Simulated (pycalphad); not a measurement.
CALPHAD calculation (pycalphad, COST 507 light-alloy database (1999)), 1 atm. The data set is of 1999 and partly superseded. Amounts are mole fractions of atoms.

Problem. Give the equilibrium state of Mg-1.051Fe (wt.%) at 877 °C.

Solution. 
```
T = 1150.00 K, P = 101325 Pa, N = 1 mol of atoms
G = -58856 J/mol, H = 34055 J/mol, S = 80.79 J/(mol K)  (SER reference)
chemical potentials (J/mol): Mg -58884, Fe -52885
phase             fraction      x(Mg)      x(Fe)
LIQUID              0.9960     0.9994    0.00062
BCC_A2              0.0040   0.000626     0.9994
```

Problem. Give the equilibrium state of Mg-1.051Fe (wt.%) at 1027 °C.

Solution. LIQUID, fraction 0.997, with 0.37 Fe wt.%; FCC_A1, fraction 0.003, with 99.93 Fe wt.%.

FCC_A1 is fcc; BCC_A2 is bcc.
